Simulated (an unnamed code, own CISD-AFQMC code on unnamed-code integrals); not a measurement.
H2Al, SMILES `[AlH2-]` (lower singlet) (charge -1, multiplicity 1). This singlet lies 0.59 eV below the relaxed triplet at the level composite: frozen-core CCSD(T) with HF/aug-cc-pV5Z and the correlation energy extrapolated as X^-3 from aug-cc-pVQZ and aug-cc-pV5Z, plus phaseless AFQMC minus CCSD(T) in aug-cc-pVTZ // B3LYP-D3(BJ)/def2-TZVPD (unnamed code).

Z-matrix (Å, degrees):
```
Al
H 1 1.6971
H 1 1.6972 2 93.45
```
Charge -1, spin multiplicity 1.

Frozen-core correlation energies in aug-cc-pVDZ at a geometry from B3LYP-D3(BJ)/def2-TZVPD, on an HF energy of -243.02725 Ha (<S^2> = 0.00, restricted and unstable towards unrestricted orbitals). Wave-function levels are from the unnamed code, the walk from an own CISD-AFQMC code on the unnamed code integrals (time step 0.005/Ha, trial state from CCSD amplitudes, largest double 0.10).

```csv
level,correlation energy (mHa)
MP2,-84.7
CCSD,-112.5
CCSD(T),-115.2
CCSDTQ,-116.1
```

What correlation energy does phaseless AFQMC give, and where does it lie among these levels?

-116.1 ± 0.1 mHa (one standard error). AFQMC minus each level: MP2 -31.4 mHa, CCSD -3.6 mHa, CCSD(T) -0.9 mHa, CCSDTQ +0.1 mHa.
